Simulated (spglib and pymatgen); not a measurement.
**Ti2V(PO4)3: one structure**

Space group R-3c, hexagonal axes (No. 167); a = b = 8.702 Å, c = 20.882 Å, α = β = 90.00°, γ = 120.00°

| atom | site | symmetry | x | y | z |
|---|---|---|---|---|---|
| Ti | 12c | 3. | 0.0000 | 0.0000 | 0.1436 |
| V | 6b | -3. | 0.0000 | 0.0000 | 0.0000 |
| P | 18e | .2 | 0.2926 | 0.2926 | 0.2500 |
| O | 36f | 1 | 0.1958 | 0.1888 | 0.1896 |
| O | 36f | 1 | 0.1861 | 0.0195 | 0.0765 |

Primitive lattice vectors (Å):
```
 4.3510   2.5120   6.9606
-4.3510   2.5120   6.9606
 0.0000  -5.0241   6.9606
```

Task: Compute the reciprocal basis b1, b2, b3 (a_i·b_j = 2π δ_ij).

Result: rows in 1/Å:
```
 0.7220   0.4169   0.3009
-0.7220   0.4169   0.3009
 0.0000  -0.8337   0.3009
```

Zone volume 0.5434 Å⁻³.

Task: How many irreducible k-points remain of a Γ-centred 3×3×3 mesh, with time reversal?

Result: 6 of 27.

Task: Give a standard band path and its points in this reciprocal basis.

Result: This is not unique; one that fits is the path of Hinuma et al. (seekpath, lattice type hR1): Γ–T, T–H_2, H_0–L, L–Γ, Γ–S_0, S_2–F, F–Γ.

| point | k1 | k2 | k3 |
|---|---|---|---|
| Γ | 0.0000 | 0.0000 | 0.0000 |
| T | 0.5000 | 0.5000 | 0.5000 |
| H_2 | 0.7465 | 0.2535 | 0.5000 |
| H_0 | 0.5000 | -0.2535 | 0.2535 |
| L | 0.5000 | 0.0000 | 0.0000 |
| S_0 | 0.3767 | -0.3767 | 0.0000 |
| S_2 | 0.6233 | 0.0000 | 0.3767 |
| F | 0.5000 | 0.0000 | 0.5000 |

The structure is the DFT-relaxed one (GGA, GGA+U or r2SCAN) of Materials Project entry mp-771649. (spglib and pymatgen; tolerance 0.01 Å.)
